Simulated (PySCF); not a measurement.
Gas-phase reaction: 2 SiH + 4 H ⇌ Si2H6

Energies from PySCF, thermal terms from the rigid-rotor harmonic-oscillator model, ideal gas at 1 bar. † marks an energy on the PBE0/def2-TZVP geometry and frequencies; other levels use their own. MP2 and CCSD(T) freeze the core. 6-31G* has spherical d functions here. Open shells (unrestricted): SiH (multiplicity 2, electronic degeneracy 4), H (multiplicity 2); the rest are closed-shell singlets. Spin-orbit splitting is ignored; it lowers the true energy and changes the entropy of SiH. B3LYP is the form with VWN-RPA correlation. MP2 isn't extrapolated to the basis-set limit; its ΔH°(298 K) is -1442.5 kJ in def2-SVP and -1505.8 kJ in def2-TZVPP. CCSD(T) isn't extrapolated to the basis-set limit; its ΔH°(298 K) is -1458.4 kJ in def2-SVP and -1516.5 kJ in def2-TZVPP. The harmonic model lacks anharmonicity and excited electronic states, which grow with temperature; levels with a mode under 35 cm⁻¹ are left out. Internal rotation in Si2H6 is treated as a harmonic vibration of one conformer, which makes the entropy rough. Warning, large T1 diagnostic: SiH (CCSD(T)/def2-TZVPP†).

ΔH° and ΔS° at 298 K: B3LYP/6-31G* -1508 kJ, -582 J/K; B3LYP/def2-TZVP† -1516 kJ, -582 J/K; CCSD(T)/def2-TZVPP† -1517 kJ, -582 J/K; MP2/def2-SVP† -1442 kJ, -582 J/K.

Task: With the heat capacities included, give log10 K (1 bar) at 500, 800, 1000, 1200, 2000 K from B3LYP/6-31G*, B3LYP/def2-TZVP†, CCSD(T)/def2-TZVPP†, MP2/def2-SVP†.

Result: 
```csv
T (K),B3LYP/6-31G*,B3LYP/def2-TZVP†,CCSD(T)/def2-TZVPP†,MP2/def2-SVP†
500,126.9,127.7,127.7,120.0
800,67.3,67.8,67.8,63.0
1000,47.3,47.8,47.8,44.0
1200,34.0,34.5,34.5,31.2
2000,7.5,7.8,7.8,5.9
```
